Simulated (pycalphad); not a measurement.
## Phase fractions of W-8.58Al (at.%)

Computed with pycalphad from the COST 507 light-alloy database (1999), at 1 atm. No gas phase is included, though pure Al would boil below 3050 K. The data set is of 1999 and partly superseded. Amounts are mole fractions of atoms. Diffusion is slow at the low end, where real alloys seldom reach equilibrium.

```tsv
T (K)	BCC_A2	LIQUID	AL4W
3050	0.921	0.079	-
2950	0.929	0.071	-
2850	0.937	0.063	-
2750	0.943	0.057	-
2650	0.950	0.050	-
2550	…	…	-
2450	0.963	0.037	-
2350	0.971	0.029	-
2250	0.979	0.021	-
2150	…	…	-
2050	1.000	-	-
1150	1.000	-	-
1050	0.997	-	0.003
950	0.981	-	0.019
850	0.966	-	0.034
750	0.952	-	0.048
650	0.938	-	0.062
550	0.925	-	0.075
```

Task: Fill in the missing entries.

Result: 
- 2550, BCC_A2: 0.957
- 2550, LIQUID: 0.043
- 2150, BCC_A2: 0.989
- 2150, LIQUID: 0.011

Database names, with the compositions (at.%) that they take in these runs: AL4W: Al 80 W 20. BCC_A2 is bcc.
